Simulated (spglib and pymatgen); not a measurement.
BaB$_{6}$: one structure

```cif
data_B6Ba
_chemical_formula_sum 'Ba1 B6'
_space_group_name_H-M_alt 'Pm-3m'
_space_group_IT_number 221
_space_group_name_Hall '-P 4 2 3'
_cell_length_a 4.27641
_cell_length_b 4.27641
_cell_length_c 4.27641
_cell_angle_alpha 90.000
_cell_angle_beta 90.000
_cell_angle_gamma 90.000
loop_
_atom_site_label
_atom_site_type_symbol
_atom_site_symmetry_multiplicity
_atom_site_Wyckoff_symbol
_atom_site_fract_x
_atom_site_fract_y
_atom_site_fract_z
_atom_site_occupancy
Ba1 Ba 1 a 0.00000 0.00000 0.00000 1
B1 B 6 f 0.20566 0.50000 0.50000 1
```

### Question
List the strongest reflections for Fe Kα radiation (λ = 1.93735 Å).

### Answer
Simulated powder pattern, Fe Kα, λ = 1.93735 Å (kinematic, ideal powder, no thermal factors, no anomalous dispersion; the 30 strongest lines at most, above 1 %, up to 2θ = 90°):

```tsv
2θ (°)	I/Imax (%)	hkl
26.18	59	(100)
37.37	100	(110)
46.20	40	(111)
53.88	20	(200)
60.86	46	(210)
67.40	24	(211)
79.69	9.4	(220)
85.62	29	(221)+(300)
```

The structure is the DFT-relaxed one (GGA, GGA+U or r2SCAN) of Materials Project entry mp-954. (spglib and pymatgen; tolerance 0.01 Å.)
